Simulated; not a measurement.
**Sb in I4₁32**

Space group I4₁32 (No. 214); a = 7.979 Å, b = 7.979 Å, c = 7.979 Å, α = 90.00°, β = 90.00°, γ = 90.00°

```csv
atom,site,symmetry,x,y,z
Sb,8a,.32,0.1250,0.1250,0.1250
```

**Question.** Expand the sites to the full conventional cell.

**Answer.** 8 atoms, in fractional coordinates:

| atom | x | y | z |
|---|---|---|---|
| Sb | 0.1250 | 0.1250 | 0.1250 |
| Sb | 0.1250 | 0.8750 | 0.3750 |
| Sb | 0.3750 | 0.1250 | 0.8750 |
| Sb | 0.3750 | 0.8750 | 0.6250 |
| Sb | 0.6250 | 0.3750 | 0.8750 |
| Sb | 0.6250 | 0.6250 | 0.6250 |
| Sb | 0.8750 | 0.3750 | 0.1250 |
| Sb | 0.8750 | 0.6250 | 0.3750 |

Relaxed structure: PBEsol, not spin-polarised, no dispersion term. These elements were put into this structure type; it need not be a real phase. By spglib and pymatgen, symprec 0.01 Å.
